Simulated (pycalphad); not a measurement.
Effect of Sn content in Zn-Sn

Source of the numbers: pycalphad with the COST 507 light-alloy database (1999); pressure 1 atm. The database dates from 1999; later assessments differ in places, in temperatures and in the compounds included. Phase fractions are per mole of atoms.

```
alloy              liquidus (K)  first solid  solidus (K)             phases at 480 K
-----------------  ------------  -----------  -----------  --------------------------
Zn-6.33Sn (at.%)            667     hcp (Zn)          472  hcp (Zn) 0.93, liquid 0.07
Zn-12.65Sn (at.%)           653     hcp (Zn)          472  hcp (Zn) 0.85, liquid 0.15
Zn-25.3Sn (at.%)              …     hcp (Zn)          472                           …
Zn-75.9Sn (at.%)            525     hcp (Zn)          472  liquid 0.89, hcp (Zn) 0.11
```

Task: Some entries are withheld; supply them.

Result: 
- Zn-25.3Sn (at.%), liquidus (K): 642
- Zn-25.3Sn (at.%), phases at 480 K: hcp (Zn) 0.70, liquid 0.30
